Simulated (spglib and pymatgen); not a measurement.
Space group C2/c (No. 15); a = 10.5945 Å, b = 6.1685 Å, c = 8.8273 Å, α = γ = 90.00°, β = 104.40°

```csv
atom,site,symmetry,x,y,z
Ba,4e,2,0.0000,0.1375,0.2500
H,8f,1,0.3347,0.0673,0.1244
H,8f,1,0.1266,0.5407,0.0155
O,8f,1,0.1326,0.0626,0.5573
O,8f,1,0.3150,0.3356,0.3057
O,8f,1,0.4103,0.0281,0.0857
```

**Question.** Expand the sites to the full conventional cell.

**Answer.** 44 atoms, in fractional coordinates:

```json
[
 {"atom": "Ba", "x": "0.0000", "y": "0.1375", "z": "0.2500"},
 {"atom": "Ba", "x": "0.0000", "y": "0.8625", "z": "0.7500"},
 {"atom": "Ba", "x": "0.5000", "y": "0.3625", "z": "0.7500"},
 {"atom": "Ba", "x": "0.5000", "y": "0.6375", "z": "0.2500"},
 {"atom": "H", "x": "0.1653", "y": "0.4327", "z": "0.8756"},
 {"atom": "H", "x": "0.1653", "y": "0.5673", "z": "0.3756"},
 {"atom": "H", "x": "0.3347", "y": "0.0673", "z": "0.1244"},
 {"atom": "H", "x": "0.3347", "y": "0.9327", "z": "0.6244"},
 {"atom": "H", "x": "0.6653", "y": "0.0673", "z": "0.3756"},
 {"atom": "H", "x": "0.6653", "y": "0.9327", "z": "0.8756"},
 {"atom": "H", "x": "0.8347", "y": "0.4327", "z": "0.6244"},
 {"atom": "H", "x": "0.8347", "y": "0.5673", "z": "0.1244"},
 {"atom": "H", "x": "0.1266", "y": "0.4593", "z": "0.5155"},
 {"atom": "H", "x": "0.1266", "y": "0.5407", "z": "0.0155"},
 {"atom": "H", "x": "0.3734", "y": "0.0407", "z": "0.4845"},
 {"atom": "H", "x": "0.3734", "y": "0.9593", "z": "0.9845"},
 {"atom": "H", "x": "0.6266", "y": "0.0407", "z": "0.0155"},
 {"atom": "H", "x": "0.6266", "y": "0.9593", "z": "0.5155"},
 {"atom": "H", "x": "0.8734", "y": "0.4593", "z": "0.9845"},
 {"atom": "H", "x": "0.8734", "y": "0.5407", "z": "0.4845"},
 {"atom": "O", "x": "0.1326", "y": "0.0626", "z": "0.5573"},
 {"atom": "O", "x": "0.1326", "y": "0.9374", "z": "0.0573"},
 {"atom": "O", "x": "0.3674", "y": "0.4374", "z": "0.4427"},
 {"atom": "O", "x": "0.3674", "y": "0.5626", "z": "0.9427"},
 {"atom": "O", "x": "0.6326", "y": "0.4374", "z": "0.0573"},
 {"atom": "O", "x": "0.6326", "y": "0.5626", "z": "0.5573"},
 {"atom": "O", "x": "0.8674", "y": "0.0626", "z": "0.9427"},
 {"atom": "O", "x": "0.8674", "y": "0.9374", "z": "0.4427"},
 {"atom": "O", "x": "0.1850", "y": "0.1644", "z": "0.6943"},
 {"atom": "O", "x": "0.1850", "y": "0.8356", "z": "0.1943"},
 {"atom": "O", "x": "0.3150", "y": "0.3356", "z": "0.3057"},
 {"atom": "O", "x": "0.3150", "y": "0.6644", "z": "0.8057"},
 {"atom": "O", "x": "0.6850", "y": "0.3356", "z": "0.1943"},
 {"atom": "O", "x": "0.6850", "y": "0.6644", "z": "0.6943"},
 {"atom": "O", "x": "0.8150", "y": "0.1644", "z": "0.8057"},
 {"atom": "O", "x": "0.8150", "y": "0.8356", "z": "0.3057"},
 {"atom": "O", "x": "0.0897", "y": "0.4719", "z": "0.9143"},
 {"atom": "O", "x": "0.0897", "y": "0.5281", "z": "0.4143"},
 {"atom": "O", "x": "0.4103", "y": "0.0281", "z": "0.0857"},
 {"atom": "O", "x": "0.4103", "y": "0.9719", "z": "0.5857"},
 {"atom": "O", "x": "0.5897", "y": "0.0281", "z": "0.4143"},
 {"atom": "O", "x": "0.5897", "y": "0.9719", "z": "0.9143"},
 {"atom": "O", "x": "0.9103", "y": "0.4719", "z": "0.5857"},
 {"atom": "O", "x": "0.9103", "y": "0.5281", "z": "0.0857"}
]
```

Structure: Materials Project mp-625888, relaxed with DFT. Analysis: spglib and pymatgen, 0.01 Å.
